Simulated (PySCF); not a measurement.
Gas-phase reaction: Na2(OH)2 → Na2 + 2 OH

Method: PySCF energies (xtb for GFN2) plus ideal-gas RRHO corrections (1 bar). 'Table' is the NASA 1993 thermochemical table (part measured, part estimated). After a fit of one offset per element over all species, the range-separated, M06-2X, PBE0/def2-QZVP and CCSD(T)/def2-TZVPP enthalpies, where run, lie to one side of the table for Na2 (-22 kJ/mol): a fault of the table's entry, another state or a shared error of the levels is possible; this was not checked at source. S°(298 K) at PBE0/def2-TZVP differs from the NASA 1993 table for Na2(OH)2 (+8 J/mol/K); whether the harmonic model or the table's entry is off was not settled. † marks an energy on the PBE0/def2-TZVP geometry and frequencies; other levels use their own. CCSD(T) freezes the core. Open shells (unrestricted): OH (multiplicity 2, electronic degeneracy 4); the rest are closed-shell singlets. GFN2 has no spin-polarisation term. Spin-orbit splitting is ignored; it lowers the true energy and changes the entropy of OH. B3LYP is the form with VWN-RPA correlation. For Na the outer core is correlated in a valence basis, which is rough. CCSD(T) isn't extrapolated to the basis-set limit; its ΔH°(298 K) is 774.9 kJ in def2-SVP and 796.5 kJ in def2-TZVPP. The harmonic model lacks anharmonicity and excited electronic states, which grow with temperature; levels with a mode under 35 cm⁻¹ are left out. The table's entry may be an old estimate for Na2(OH)2, Na2, OH (not checked at source).

log10 K (1 bar standard state):

```csv
T (K),table,B3LYP/def2-TZVP†,BLYP/def2-TZVP†,CCSD(T)/def2-SVP†,CCSD(T)/def2-TZVPP†,GFN2-xTB
500,-71.3,-67.0,-67.6,-66.3,-68.5,-80.4
800,-38.8,-36.5,-36.9,-36.1,-37.5,-45.4
1000,-27.9,-26.4,-26.7,-26.1,-27.2,-33.8
1600,-11.8,-11.4,-11.6,-11.2,-11.9,-16.6
2500,-2.2,-2.6,-2.7,-2.4,-2.9,-6.4
```
Ten kJ in ΔG° is worth 1.04 decades in K at 500 K and 0.21 at 2500 K.
